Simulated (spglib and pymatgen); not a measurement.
Simulated powder pattern, Co Kα, λ = 1.79026 Å (kinematic, ideal powder, no thermal factors, no anomalous dispersion; the 14 strongest lines at most, above 1 %, up to 2θ = 90°):

```tsv
2θ (°)	I/Imax (%)
14.99	100
30.25	35
34.88	12
37.46	12
40.56	73
48.88	25
54.01	23
56.39	15
60.83	32
63.17	19
75.57	6.0
79.91	7.8
87.54	10
87.76	8.6
```

Task: Which structure gives this pattern?
A. Rb(PRh)2, I4/mmm (No. 139), a = b = 3.9110 Å, c = 13.7903 Å, α = β = γ = 90.00°
B. Rb2IrF6, P-3m1 (No. 164), a = b = 5.9464 Å, c = 4.7619 Å, α = β = 90.00°, γ = 120.00°
C. LaPIr, I4₁md (No. 109), a = b = 4.1612 Å, c = 14.3041 Å, α = β = γ = 90.00°
D. Rb(PIr)2, I4/mmm (No. 139), a = b = 3.9424 Å, c = 13.7223 Å, α = β = γ = 90.00°

Result: D, Rb(PIr)2, I4/mmm (No. 139), a = b = 3.9424 Å, c = 13.7223 Å, α = β = γ = 90.00°

Other candidates: Rb2IrF6, DFT-relaxed, Materials Project mp-554337; Rb(PRh)2, DFT-relaxed, Materials Project mp-1207113; LaPIr, DFT-relaxed, Materials Project mp-12919.

Coordinates from mp-1206529 of the Materials Project (computed, not measured). (spglib and pymatgen; tolerance 0.01 Å.)
